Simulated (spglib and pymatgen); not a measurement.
An unreduced description of a crystal follows.

```
RbTlF4
1.0
    7.71178     3.43679     0.37282
   -5.22165    -9.90908     7.78260
   -5.11992    -9.20471    -0.81471
F Rb Tl
16 4 4
Direct
  0.42974   0.46813   0.89584
  0.92178   0.91590   0.28432
  0.41508   0.96813   0.39584
  0.43702   0.72786   0.88322
  0.67771   0.04453   0.76093
  0.05009   0.54453   0.26093
  0.20694   0.46813   0.17304
  0.02648   0.91590   0.88902
  0.90202   0.22786   0.38322
  0.19228   0.96813   0.67304
  0.18500   0.22786   0.16620
  0.72000   0.72786   0.66620
  0.57193   0.04453   0.15515
  0.94431   0.54453   0.65515
  0.59554   0.41590   0.78432
  0.70024   0.41590   0.38902
  0.12509   0.22492   0.78554
  0.01271   0.72492   0.28554
  0.49693   0.72492   0.26976
  0.60931   0.22492   0.76976
  0.81804   0.47722   0.02560
  0.80398   0.97722   0.52510
  0.31754   0.47722   0.02510
  0.30448   0.97722   0.52560
```

Determine the space group and list the independent atoms.

Orthorhombic, point group mm2, Pearson symbol oP24; the primitive cell holds 24 atoms. Sites, in one of the equivalent choices of origin:

Space group Pca2₁ (No. 29); a = 8.4512 Å, b = 6.3389 Å, c = 8.6267 Å, α = β = γ = 90.00°

```
atom  site  symmetry       x       y       z
----  ----  --------  ------  ------  ------
Rb      4a         1  0.1938  0.5079  0.2352
Tl      4a         1  0.9932  0.0002  0.4875
F       4a         1  0.7427  0.1386  0.4784
F       4a         1  0.0175  0.1085  0.2381
F       4a         1  0.4362  0.3029  0.0548
F       4a         1  0.4131  0.3024  0.4261
```

Coordinates from mp-1191979 of the Materials Project (computed, not measured). Worked out with spglib and pymatgen to 0.01 Å.
